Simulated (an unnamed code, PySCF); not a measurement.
CH4O2Si, SMILES [SiH3]C(=O)O.

The structure is a stationary point at ωB97X-D3(BJ)/def2-SVP. Other conformers were not sampled.

Vertical ionisation energy (IE) and electron affinity (EA) in eV. Rows of orbital energies are one-electron estimates. Where ΔSCF, EOM or ADC give a negative EA the extra electron is unbound and the value depends on the basis.

```tsv
level	IE	EA
−ε(HOMO), −ε(LUMO), r2SCAN/def2-TZVPD (PySCF)	6.80	1.78
−ε(HOMO), −ε(LUMO), PBE/def2-TZVPD (PySCF)	[?]	[?]
ΔSCF, CAM-B3LYP/def2-SVPD (unnamed code), final states of multiplicity 2 and 2	10.54	-1.07
ΔSCF, PBE/def2-SVPD (unnamed code), final states of multiplicity 2 and 2	10.17	-0.94
```

Q: Complete the blanks. (The exact figures need the calculation; the answer reports its results.)

A: 
- −ε(HOMO), −ε(LUMO), PBE/def2-TZVPD (PySCF), IE: 6.53
- −ε(HOMO), −ε(LUMO), PBE/def2-TZVPD (PySCF), EA: 2.01

Q: What vertical singlet–triplet gap does ΔSCF give with CAM-B3LYP/def2-SVPD (unnamed code) and with PBE/def2-SVPD (unnamed code)? (Estimate from the structure and the level; the computed values follow.)

A: 4.41 and 4.33 eV (triplet above singlet where positive).
